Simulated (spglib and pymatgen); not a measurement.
Space group R-3m, hexagonal axes (No. 166); a = b = 9.3993 Å, c = 7.3910 Å, α = β = 90.00°, γ = 120.00°

```json
[
 {"atom": "Pr", "site": "3a", "symmetry": "-3m", "x": "0.0000", "y": "0.0000", "z": "0.0000"},
 {"atom": "Co", "site": "18g", "symmetry": ".2", "x": "0.3663", "y": "0.3663", "z": "0.5000"},
 {"atom": "Co", "site": "18h", "symmetry": ".m", "x": "0.0916", "y": "0.1832", "z": "0.3696"},
 {"atom": "B", "site": "18h", "symmetry": ".m", "x": "0.1857", "y": "0.3715", "z": "0.0438"}
]
```

Question: Which lines does a powder of this crystal give with Fe Kα radiation (λ = 1.93735 Å)?

Answer: Simulated powder pattern, Fe Kα, λ = 1.93735 Å (kinematic, ideal powder, no thermal factors, no anomalous dispersion; the 30 strongest lines at most, above 1 %, up to 2θ = 90°):

```
2θ (°)  d (Å)  I/Imax (%)                    hkl
------  -----  ----------  ---------------------
23.79   4.700         1.0             (1 1 -2 0)
31.53   3.565          10             (0 2 -2 1)
33.46   3.365         3.3             (0 1 -1 2)
39.88   2.840          14             (2 1 -3 1)
41.47   2.736          42             (2 0 -2 2)
41.83   2.713          32             (3 0 -3 0)
48.69   2.350         1.6             (2 2 -4 0)
52.71   2.182          55             (1 1 -2 3)
53.31   2.159         100             (1 3 -4 1)
59.17   1.962         3.1             (4 0 -4 1)
60.37   1.927          22             (3 1 -4 2)
64.16   1.824          27  (3 0 -3 3)+(0 3 -3 3)
64.69   1.811         2.1             (3 2 -5 1)
65.04   1.802         3.0             (1 0 -1 4)
65.83   1.783         8.7             (0 4 -4 2)
66.10   1.776         1.6             (4 1 -5 0)
69.46   1.700         8.8             (2 2 -4 3)
70.30   1.682         5.6             (0 2 -2 4)
71.07   1.667         6.2             (2 3 -5 2)
75.40   1.584         7.2             (2 1 -3 4)
76.39   1.567          25             (3 3 -6 0)
80.06   1.506         3.4             (2 4 -6 1)
81.11   1.490          17             (5 0 -5 2)
83.52   1.454         5.7             (0 1 -1 5)
84.49   1.441          13  (1 4 -5 3)+(4 1 -5 3)
84.97   1.434         2.9             (5 1 -6 1)
85.29   1.430         4.4             (1 3 -4 4)
```

Coordinates from mp-1105562 of the Materials Project (computed, not measured). Analysis: spglib and pymatgen, 0.01 Å.
